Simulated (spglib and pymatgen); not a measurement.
Total pair distribution g(r) of the ideal crystal, all pairs weighted alike, broadened by a Gaussian of σ = 0.08 Å:

| r (Å) | g(r) |
|---|---|
| 1.7 | 0.00 |
| 1.8 | 0.13 |
| 1.9 | 1.49 |
| 2.0 | 3.74 |
| 2.1 | 1.98 |
| 2.2 | 0.22 |
| 2.3 | 0.01 |
| 2.4 | 0.00 |
| 2.5 | 0.00 |
| 2.6 | 0.04 |
| 2.7 | 0.77 |
| 2.8 | 3.44 |
| 2.9 | 4.10 |
| 3.0 | 2.02 |
| 3.1 | 0.58 |
| 3.2 | 0.06 |
| 3.3 | 0.00 |
| 3.4 | 0.11 |
| 3.5 | 0.79 |
| 3.6 | 1.29 |
| 3.7 | 0.87 |
| 3.8 | 0.64 |
| 3.9 | 1.11 |
| 4.0 | 1.46 |
| 4.1 | 1.31 |
| 4.2 | 0.55 |
| 4.3 | 0.08 |
| 4.4 | 0.25 |
| 4.5 | 0.90 |
| 4.6 | 1.26 |
| 4.7 | 1.21 |
| 4.8 | 1.22 |
| 4.9 | 1.71 |
| 5.0 | 2.46 |
| 5.1 | 1.61 |
| 5.2 | 0.36 |
| 5.3 | 0.08 |
| 5.4 | 0.59 |
| 5.5 | 1.79 |
| 5.6 | 2.10 |
| 5.7 | 1.23 |
| 5.8 | 0.58 |
| 5.9 | 0.44 |
| 6.0 | 0.60 |

Q: Pick the candidate that matches the pair distribution.
(A) GePd, Pnma (No. 62), a = 5.7836 Å, b = 3.5493 Å, c = 6.2961 Å, α = β = γ = 90.00°
(B) GePd2, P-62m (No. 189), a = b = 6.6931 Å, c = 3.4979 Å, α = β = 90.00°, γ = 120.00°
(C) PdCl2, P2₁/c (No. 14), a = 5.6425 Å, b = 3.9746 Å, c = 6.4504 Å, α = γ = 90.00°, β = 107.63°
(D) PdF3, R-3c, hexagonal axes (No. 167), a = b = 5.0125 Å, c = 14.1180 Å, α = β = 90.00°, γ = 120.00°

A: D, PdF3, R-3c, hexagonal axes (No. 167), a = b = 5.0125 Å, c = 14.1180 Å, α = β = 90.00°, γ = 120.00°

Other candidates: GePd2, DFT-relaxed, Materials Project mp-423; GePd, DFT-relaxed, Materials Project mp-1424; PdCl2, DFT-relaxed, Materials Project mp-1018891.

The structure is the DFT-relaxed one (GGA, GGA+U or r2SCAN) of Materials Project entry mp-13679. By spglib and pymatgen, symprec 0.01 Å.
